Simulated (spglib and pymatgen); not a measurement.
**K₅Tl₃O: a form to analyse**

Data:

```xyz
36
Lattice="4.1807 -16.4257 0.0000 4.1807 16.4257 0.0000 0.0000 0.0000 8.8162" Properties=species:S:1:pos:R:3 pbc="T T T"
K      2.3236    -7.6445     6.6121
K      6.0378     7.6445     2.2040
K      2.3236     7.6445     2.2040
K      6.0378    -7.6445     6.6121
K      4.1807    -5.9165     4.1039
K      4.1807     5.9165     4.7122
K      4.1807     5.9165     8.5120
K      4.1807    -5.9165     0.3042
K      4.1807     1.6426     4.7078
K      4.1807    -1.6426     4.1083
K      4.1807    -1.6426     0.2997
K      4.1807     1.6426     8.5164
K      2.0711    -4.1885     6.6121
K      6.2903     4.1885     2.2040
K      2.0711     4.1885     2.2040
K      6.2903    -4.1885     6.6121
K      1.6731    -0.2168     6.6121
K      6.6883     0.2168     2.2040
K      1.6731     0.2168     2.2040
K      6.6883    -0.2168     6.6121
Tl     4.1807   -10.3745     8.3136
Tl     4.1807    10.3745     0.5025
Tl     4.1807    10.3745     3.9056
Tl     4.1807   -10.3745     4.9106
Tl     4.1807    13.9093     0.3394
Tl     4.1807   -13.9093     8.4767
Tl     4.1807   -13.9093     4.7475
Tl     4.1807    13.9093     4.0687
Tl     1.7726     4.1294     6.6121
Tl     6.5888    -4.1294     2.2040
Tl     1.7726    -4.1294     2.2040
Tl     6.5888     4.1294     6.6121
O      4.1807    -0.3778     6.6121
O      4.1807     0.3778     2.2040
O      4.1807    -5.7588     6.6121
O      4.1807     5.7588     2.2040
```

Find the space group, the conventional cell and the occupied Wyckoff positions.

Orthorhombic, point group mmm, Pearson symbol oS72; the primitive cell holds 36 atoms. Sites, in one of the equivalent choices of origin:

Space group Cmcm (No. 63); a = 8.3614 Å, b = 32.8513 Å, c = 8.8162 Å, α = 90.00°, β = 90.00°, γ = 90.00°

```
atom  site  symmetry       x       y       z
----  ----  --------  ------  ------  ------
K       8g       ..m  0.2779  0.2327  0.2500
K       8f       m..  0.0000  0.3199  0.0345
K       8f       m..  0.0000  0.4500  0.0340
K       8g       ..m  0.2477  0.1275  0.2500
K       8g       ..m  0.2001  0.0066  0.2500
Tl      8f       m..  0.0000  0.1842  0.5570
Tl      8f       m..  0.0000  0.0766  0.5385
Tl      8g       ..m  0.2880  0.3743  0.2500
O       4c       m2m  0.0000  0.5115  0.2500
O       4c       m2m  0.0000  0.6753  0.2500
```

Structure: Materials Project mp-555531, relaxed with DFT. Analysis: spglib and pymatgen, 0.01 Å.
